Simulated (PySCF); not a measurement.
BHN, SMILES [B]=N (connectivity only; charge and spin as stated), charge +1, multiplicity 1. Geometry optimised at ωB97X-D3(BJ)/def2-TZVPD. The multiplicity is an assumed one; other spin states were not compared. The isomer is the one that the SMILES or the coordinates give; other isomers of the formula were not compared.

TDDFT-PBE/def2-TZVPD run with PySCF puts the lowest singlet excitations at 0.49, 0.49, 6.43, 7.61, 7.63, 7.63 eV.

Question: What are the lowest excitation roots from ADC(2)/aug-cc-pVDZ run with PySCF 2.14.0? (The exact figures need the calculation; the answer reports its results.)

Answer: 0.12, 0.12, 6.48, 7.93, 8.20, 8.20 eV. S1 differs by -0.37 eV (second minus first; roots are paired by order, and the bases may differ).
